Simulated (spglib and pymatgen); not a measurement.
Input:

```
CELL_PARAMETERS angstrom
      2.11172    -9.33368     0.00000
      2.11172     9.33368     0.00000
      0.00000     0.00000    15.25948
ATOMIC_POSITIONS crystal
  Ho 0.01840 0.98160 0.23630
  Ho 0.98160 0.01840 0.73630
  Ho 0.17480 0.82520 0.68150
  Ho 0.82520 0.17480 0.18150
  Ho 0.16730 0.83270 0.03960
  Ho 0.83270 0.16730 0.53960
  Ho 0.03310 0.96690 0.50020
  Ho 0.96690 0.03310 0.00020
  Zn 0.34480 0.65520 0.01000
  Zn 0.65520 0.34480 0.51000
  Zn 0.30090 0.69910 0.36080
  Zn 0.69910 0.30090 0.86080
  Zn 0.65000 0.35000 0.21740
  Zn 0.35000 0.65000 0.71740
  Zn 0.15170 0.84830 0.36350
  Zn 0.84830 0.15170 0.86350
  Zn 0.43470 0.56530 0.42130
  Zn 0.56530 0.43470 0.92130
  Ge 0.22840 0.77160 0.50190
  Ge 0.77160 0.22840 0.00190
  Ge 0.43060 0.56940 0.14350
  Ge 0.56940 0.43060 0.64350
  Ge 0.22320 0.77680 0.22190
  Ge 0.77680 0.22320 0.72190
  Ge 0.56010 0.43990 0.09090
  Ge 0.43990 0.56010 0.59090
  Ge 0.56740 0.43260 0.36600
  Ge 0.43260 0.56740 0.86600
  Ge 0.11300 0.88700 0.85360
  Ge 0.88700 0.11300 0.35360
```

Determine the space group and list the independent atoms.

Orthorhombic, point group mm2, Pearson symbol oS60; the primitive cell holds 30 atoms. Sites, in one of the equivalent choices of origin:

Space group Cmc2₁ (No. 36); a = 4.2234 Å, b = 18.6674 Å, c = 15.2595 Å, α = β = γ = 90.00°

| atom | site | symmetry | x | y | z |
|---|---|---|---|---|---|
| Ho | 4a | m.. | 0.0000 | 0.0184 | 0.2637 |
| Ho | 4a | m.. | 0.0000 | 0.1748 | 0.8185 |
| Ho | 4a | m.. | 0.0000 | 0.1673 | 0.4604 |
| Ho | 4a | m.. | 0.0000 | 0.0331 | 0.9998 |
| Zn | 4a | m.. | 0.0000 | 0.3448 | 0.4900 |
| Zn | 4a | m.. | 0.0000 | 0.3009 | 0.1392 |
| Zn | 4a | m.. | 0.0000 | 0.6500 | 0.2826 |
| Zn | 4a | m.. | 0.0000 | 0.1517 | 0.1365 |
| Zn | 4a | m.. | 0.0000 | 0.4347 | 0.0787 |
| Ge | 4a | m.. | 0.0000 | 0.2284 | 0.9981 |
| Ge | 4a | m.. | 0.0000 | 0.4306 | 0.3565 |
| Ge | 4a | m.. | 0.0000 | 0.2232 | 0.2781 |
| Ge | 4a | m.. | 0.0000 | 0.5601 | 0.4091 |
| Ge | 4a | m.. | 0.0000 | 0.5674 | 0.1340 |
| Ge | 4a | m.. | 0.0000 | 0.1130 | 0.6464 |

The structure is the DFT-relaxed one (GGA, GGA+U or r2SCAN) of Materials Project entry mp-1193486. By spglib and pymatgen, symprec 0.01 Å.
